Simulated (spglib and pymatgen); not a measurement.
Simulated powder pattern, Cu Kα1, λ = 1.54056 Å (kinematic, ideal powder, no thermal factors, no anomalous dispersion; the 14 strongest lines at most, above 1 %, up to 2θ = 90°):

```csv
2θ (°),I/Imax (%)
22.97,11
24.54,9.0
31.77,100
37.96,71
44.84,12
46.93,13
50.31,28
61.88,34
64.72,26
68.58,13
77.52,7.7
81.16,8.0
87.24,14
89.78,11
```

Question: Pick the candidate that matches the pattern.
A) Sm2Sn2O7, Fd-3m, origin choice 1 (No. 227), a = b = c = 10.5346 Å, α = β = γ = 90.00°
B) SmSnAu, P6₃/mmc (No. 194), a = b = 4.7364 Å, c = 7.7381 Å, α = β = 90.00°, γ = 120.00°
C) Na2Sn3Au, P6₃/mmc (No. 194), a = b = 9.6742 Å, c = 7.5496 Å, α = β = 90.00°, γ = 120.00°
D) SnP7Au3, P2₁/m (No. 11), a = 6.3260 Å, b = 11.0487 Å, c = 6.4442 Å, α = γ = 90.00°, β = 108.80°

Answer: B, SmSnAu, P6₃/mmc (No. 194), a = b = 4.7364 Å, c = 7.7381 Å, α = β = 90.00°, γ = 120.00°

Other candidates: Sm2Sn2O7, DFT-relaxed, Materials Project mp-2883; SnP7Au3, DFT-relaxed, Materials Project mp-3245; Na2Sn3Au, DFT-relaxed, Materials Project mp-570351.

Coordinates from mp-1077233 of the Materials Project (computed, not measured). Worked out with spglib and pymatgen to 0.01 Å.
